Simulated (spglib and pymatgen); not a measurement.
The cell below is in an arbitrary setting: basis, origin, orientation and order of atoms are not standard.

```
Rb3AlF6
1.0
   -4.42231    -8.84462    -4.42231
    4.42231     4.42231     0.00000
    0.00000    -4.42231     4.42231
Al F Rb
1 6 3
Cartesian
 -1.18244  -8.78319   0.78023
 -1.18244  -6.17262  -3.64208
 -3.79302  -8.78319  -3.64208
 -1.18244  -8.78319  -1.03150
 -1.18244  -4.36088  -1.83035
  1.42814  -4.36088   0.78023
 -1.18244  -6.97146   0.78023
 -1.18244  -4.36088   0.78023
  1.02872  -2.14973  -1.43093
  1.02872  -2.14973   2.99138
```

Task: What is the symmetry of this crystal? Give space group, standard cell and sites.

Result: Cubic, point group m-3m, Pearson symbol cF40; the primitive cell holds 10 atoms. Sites, in one of the equivalent choices of origin:

Space group Fm-3m (No. 225); a = b = c = 8.845 Å, α = β = γ = 90.00°

| atom | site | symmetry | x | y | z |
|---|---|---|---|---|---|
| Rb | 8c | -43m | 0.2500 | 0.2500 | 0.2500 |
| Rb | 4b | m-3m | 0.5000 | 0.5000 | 0.5000 |
| Al | 4a | m-3m | 0.0000 | 0.0000 | 0.0000 |
| F | 24e | 4m.m | 0.0000 | 0.0000 | 0.2048 |

Structure: Materials Project mp-1113633, relaxed with DFT. By spglib and pymatgen, symprec 0.01 Å.
